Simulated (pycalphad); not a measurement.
An equivalent pycalphad script:

```python
from pycalphad import Database, equilibrium, calculate, variables as v
import numpy as np
db = Database('COST507.tdb')
comps = ['AL', 'ZN', 'SN', 'VA']
phases = ['BCT_A5', 'FCC_A1', 'HCP_ZN', 'LIQUID']
eq = equilibrium(db, comps, phases, {v.X('ZN'): 0.0064, v.X('SN'): 0.1574, v.T: np.arange(1100, 349, -40), v.P: 101325, v.N: 1}, output=['HM', 'SM'])
```

All values are pycalphad results on the COST 507 light-alloy database (1999) (1 atm), not direct measurements. These are 1990s assessments: newer ones move some temperatures and phases. Amounts are mole fractions of atoms.

Results at three of the temperatures:

```
T = 860.00 K, P = 101325 Pa, N = 1 mol of atoms
G = -38360 J/mol, H = 22931 J/mol, S = 71.27 J/(mol K)  (SER reference)
chemical potentials (J/mol): Al -33574, Zn -76229, Sn -62249
phase             fraction      x(Al)      x(Zn)      x(Sn)
LIQUID              0.5236     0.6913     0.0099     0.2988
FCC_A1              0.4764     0.9955     0.0025     0.0020
```

```
T = 740.00 K, P = 101325 Pa, N = 1 mol of atoms
G = -30629 J/mol, H = 14278 J/mol, S = 60.69 J/(mol K)  (SER reference)
chemical potentials (J/mol): Al -26977, Zn -58387, Sn -48898
phase             fraction      x(Al)      x(Zn)      x(Sn)
FCC_A1              0.7993     0.9946     0.0044   0.000969
LIQUID              0.2007     0.2054     0.0143     0.7803
```

```
T = 580.00 K, P = 101325 Pa, N = 1 mol of atoms
G = -21569 J/mol, H = 8913 J/mol, S = 52.55 J/(mol K)  (SER reference)
chemical potentials (J/mol): Al -19092, Zn -40293, Sn -33966
phase             fraction      x(Al)      x(Zn)      x(Sn)
FCC_A1              0.8324     0.9950     0.0049   0.000155
LIQUID              0.1676     0.0474     0.0141     0.9385
```

Changes of the phase set, refined by bisection:

```tsv
T (K)	phases above	phases below
873.8	liquid	fcc + liquid
498.8	fcc + liquid	bct (Sn) + fcc + liquid
497.1	bct (Sn) + fcc + liquid	bct (Sn) + fcc
```

FCC_A1 is fcc.
